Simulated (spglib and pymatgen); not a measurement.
The cell below is in an arbitrary setting: basis, origin, orientation and order of atoms are not standard.

```xyz
10
Lattice="5.8721 3.6823 6.0912 -0.9776 -6.8113 4.6209 1.0053 6.9760 -11.5167" Properties=species:S:1:pos:R:3 pbc="T T T"
Cl    -0.1365    -3.9232     1.3431
Cl     0.0525    -0.9953    -1.0150
Cl     3.7341     7.5132    -6.3864
Cl     3.4041     1.2582     2.0062
Cl     3.9501     4.8758    -3.6415
Cl     3.5930     4.1861    -0.3519
Cl     0.5118     2.3631    -6.8840
Cl     0.7278    -0.2743    -4.1391
W      0.2747     1.0437    -2.0394
W      3.1818    -0.7808     3.0306
```

What is the symmetry of this crystal? Give space group, standard cell and sites.

Monoclinic, point group 2/m, Pearson symbol mS20; the primitive cell holds 10 atoms. Sites, in one of the equivalent choices of origin:

Space group C2/m (No. 12); a = 12.1859 Å, b = 6.4670 Å, c = 8.2887 Å, α = γ = 90.00°, β = 130.82°

```
atom  site  symmetry       x       y       z
----  ----  --------  ------  ------  ------
W       4g         2  0.0000  0.2035  0.0000
Cl      4i         m  0.1767  0.5000  0.1528
Cl      4i         m  0.2120  0.0000  0.1833
Cl      8j         1  0.0216  0.2383  0.2950
```

The structure is the DFT-relaxed one (GGA, GGA+U or r2SCAN) of Materials Project entry mp-980949. Analysis: spglib and pymatgen, 0.01 Å.
